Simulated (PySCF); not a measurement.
Gas-phase reaction: 2 BF2OH + O2 + 2 HF = 2 BF3 + 2 H2O2

Energies from PySCF, thermal terms from the rigid-rotor harmonic-oscillator model, ideal gas at 1 bar. † marks an energy on the PBE0/def2-TZVP geometry and frequencies; other levels use their own. CCSD(T) freezes the core. Open shells (unrestricted): O2 (multiplicity 3); the rest are closed-shell singlets. B3LYP is the form with VWN-RPA correlation. BF2OH: computed as isolated molecules; such fragments, hydroxides, amides, oligomers or adducts are transient or little studied in the gas. CCSD(T) isn't extrapolated to the basis-set limit.

PBE/def2-SVP gives ΔH°(298 K) = 165 kJ.

Task: What do HF/def2-TZVP†, B3LYP/def2-TZVP†, CCSD(T)/def2-TZVPP† give?

Result: HF/def2-TZVP†: 291 kJ; B3LYP/def2-TZVP†: 199 kJ; CCSD(T)/def2-TZVPP†: 198 kJ. For scale, ΔH°(298 K) is 165 kJ at this level, 187 kJ at ωB97M-V/def2-TZVP†, and runs from -176 to 291 kJ over the 20 levels computed († marks an energy on the PBE0/def2-TZVP geometry).
